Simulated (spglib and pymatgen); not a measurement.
Data:

```cif
data_Ce6Ni18
_chemical_formula_sum 'Ce6 Ni18'
_space_group_name_H-M_alt 'P 1'
_space_group_IT_number 1
_cell_length_a 4.88683
_cell_length_b 4.88683
_cell_length_c 16.39471
_cell_angle_alpha 90.000
_cell_angle_beta 90.000
_cell_angle_gamma 120.000
loop_
_space_group_symop_operation_xyz
  'x, y, z'
loop_
_atom_site_label
_atom_site_type_symbol
_atom_site_fract_x
_atom_site_fract_y
_atom_site_fract_z
_atom_site_occupancy
Ce1 Ce 0.33333 0.66667 0.45822 1
Ce2 Ce 0.66667 0.33333 0.54178 1
Ce3 Ce 0.66667 0.33333 0.95822 1
Ce4 Ce 0.33333 0.66667 0.04178 1
Ce5 Ce 0.33333 0.66667 0.25000 1
Ce6 Ce 0.66667 0.33333 0.75000 1
Ni1 Ni 0.83381 0.16619 0.37294 1
Ni2 Ni 0.16619 0.83381 0.62706 1
Ni3 Ni 0.66762 0.83381 0.87294 1
Ni4 Ni 0.33238 0.16619 0.12706 1
Ni5 Ni 0.83381 0.66762 0.37294 1
Ni6 Ni 0.16619 0.33238 0.62706 1
Ni7 Ni 0.16619 0.83381 0.87294 1
Ni8 Ni 0.83381 0.16619 0.12706 1
Ni9 Ni 0.33238 0.16619 0.37294 1
Ni10 Ni 0.66762 0.83381 0.62706 1
Ni11 Ni 0.16619 0.33238 0.87294 1
Ni12 Ni 0.83381 0.66762 0.12706 1
Ni13 Ni 0.00000 0.00000 0.50000 1
Ni14 Ni 0.00000 0.00000 0.00000 1
Ni15 Ni 0.66667 0.33333 0.25000 1
Ni16 Ni 0.33333 0.66667 0.75000 1
Ni17 Ni 0.00000 0.00000 0.75000 1
Ni18 Ni 0.00000 0.00000 0.25000 1
```

Task: Find the space group, the conventional cell and the occupied Wyckoff positions.

Result: Hexagonal, point group 6/mmm, Pearson symbol hP24; the primitive cell holds 24 atoms. Sites, in one of the equivalent choices of origin:

Space group P6₃/mmc (No. 194); a = 4.8868 Å, b = 4.8868 Å, c = 16.3947 Å, α = 90.00°, β = 90.00°, γ = 120.00°

```
atom  site  symmetry       x       y       z
----  ----  --------  ------  ------  ------
Ce      4f       3m.  0.3333  0.6667  0.0418
Ce      2c      -6m2  0.3333  0.6667  0.2500
Ni     12k       .m.  0.3324  0.1662  0.1271
Ni      2a      -3m.  0.0000  0.0000  0.0000
Ni      2d      -6m2  0.6667  0.3333  0.2500
Ni      2b      -6m2  0.0000  0.0000  0.2500
```

The structure is the DFT-relaxed one (GGA, GGA+U or r2SCAN) of Materials Project entry mp-580354. Worked out with spglib and pymatgen to 0.01 Å.
